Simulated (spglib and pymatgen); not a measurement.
## MgTi2(PO5)2: one structure

Data:

```yaml
crystal:
  lattice:
    - [7.43299, 0.00000, 0.00000]
    - [0.00000, 7.47016, 0.00000]
    - [-3.69084, 0.00000, 6.46871]
  atoms:
    - { symbol: Mg, position: [0.00000, 0.00000, 0.00000] }
    - { symbol: Mg, position: [0.00000, 0.50000, 0.50000] }
    - { symbol: Ti, position: [0.26660, 0.27850, 0.29440] }
    - { symbol: Ti, position: [0.73340, 0.72150, 0.70560] }
    - { symbol: Ti, position: [0.73340, 0.77850, 0.20560] }
    - { symbol: Ti, position: [0.26660, 0.22150, 0.79440] }
    - { symbol: P, position: [0.75540, 0.37980, 0.00560] }
    - { symbol: P, position: [0.24460, 0.62020, 0.99440] }
    - { symbol: P, position: [0.24460, 0.87980, 0.49440] }
    - { symbol: P, position: [0.75540, 0.12020, 0.50560] }
    - { symbol: O, position: [0.44280, 0.76710, 0.57180] }
    - { symbol: O, position: [0.55720, 0.23290, 0.42820] }
    - { symbol: O, position: [0.55720, 0.26710, 0.92820] }
    - { symbol: O, position: [0.44280, 0.73290, 0.07180] }
    - { symbol: O, position: [0.94090, 0.25040, 0.58580] }
    - { symbol: O, position: [0.05910, 0.74960, 0.41420] }
    - { symbol: O, position: [0.05910, 0.75040, 0.91420] }
    - { symbol: O, position: [0.94090, 0.24960, 0.08580] }
    - { symbol: O, position: [0.73900, 0.49340, 0.82470] }
    - { symbol: O, position: [0.26100, 0.50660, 0.17530] }
    - { symbol: O, position: [0.26100, 0.99340, 0.67530] }
    - { symbol: O, position: [0.73900, 0.00660, 0.32470] }
    - { symbol: O, position: [0.78630, 0.50420, 0.18600] }
    - { symbol: O, position: [0.21370, 0.49580, 0.81400] }
    - { symbol: O, position: [0.21370, 0.00420, 0.31400] }
    - { symbol: O, position: [0.78630, 0.99580, 0.68600] }
    - { symbol: O, position: [0.23140, 0.34220, 0.49990] }
    - { symbol: O, position: [0.76860, 0.65780, 0.50010] }
    - { symbol: O, position: [0.76860, 0.84220, 0.00010] }
    - { symbol: O, position: [0.23140, 0.15780, 0.99990] }
```

**Question.** Reduce this cell to its standard setting and name the space group.

**Answer.** Monoclinic, point group 2/m, Pearson symbol mP30; the primitive cell holds 30 atoms. Sites, in one of the equivalent choices of origin:

Space group P2₁/c (No. 14); a = 7.433 Å, b = 7.470 Å, c = 7.448 Å, α = γ = 90.00°, β = 119.71°

```json
[
 {"atom": "Mg", "site": "2a", "symmetry": "-1", "x": "0.0000", "y": "0.0000", "z": "0.0000"},
 {"atom": "Ti", "site": "4e", "symmetry": "1", "x": "0.2666", "y": "0.2785", "z": "0.2944"},
 {"atom": "P", "site": "4e", "symmetry": "1", "x": "0.7554", "y": "0.3798", "z": "0.0056"},
 {"atom": "O", "site": "4e", "symmetry": "1", "x": "0.5572", "y": "0.2329", "z": "0.4282"},
 {"atom": "O", "site": "4e", "symmetry": "1", "x": "0.0591", "y": "0.7496", "z": "0.4142"},
 {"atom": "O", "site": "4e", "symmetry": "1", "x": "0.2610", "y": "0.5066", "z": "0.1753"},
 {"atom": "O", "site": "4e", "symmetry": "1", "x": "0.2137", "y": "0.0042", "z": "0.3140"},
 {"atom": "O", "site": "4e", "symmetry": "1", "x": "0.2314", "y": "0.3422", "z": "0.4999"}
]
```

The structure is the DFT-relaxed one (GGA, GGA+U or r2SCAN) of Materials Project entry mp-561065. Worked out with spglib and pymatgen to 0.01 Å.
